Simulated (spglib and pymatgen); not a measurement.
Space group I4/mmm (No. 139); a = 3.8938 Å, b = 3.8938 Å, c = 12.3762 Å, α = 90.00°, β = 90.00°, γ = 90.00°

```
atom  site  symmetry       x       y       z
----  ----  --------  ------  ------  ------
Ho      4e       4mm  0.0000  0.0000  0.3367
Te      2a     4/mmm  0.0000  0.0000  0.0000
O       4d      -4m2  0.0000  0.5000  0.2500
```

Question: Describe the stacking of atomic layers parallel to (110) and the surface mesh of an ideal cut.

Answer: Surface mesh 5.507 Å × 6.773 Å, angle 114.0°, area 34.08 Å². The stacking repeats (up to a lateral shift) every 2.753 Å. Layers (atoms within 0.1 Å grouped), per mesh:

| layer | height (Å) | atoms | formal charge | gap to next (Å) |
|---|---|---|---|---|
| 1 | 0.00 | O2 | -4 | 1.38 |
| 2 | 1.38 | Ho2 Te | +4 | 1.38 |

With formal charges Ho +3, Te -2, O -2: every repeat unit of whole layers carries a dipole, Tasker type III (polar); the ideal cut needs charge compensation.

Structure: Materials Project mp-1178173, relaxed with DFT. Analysis: spglib and pymatgen, 0.01 Å.
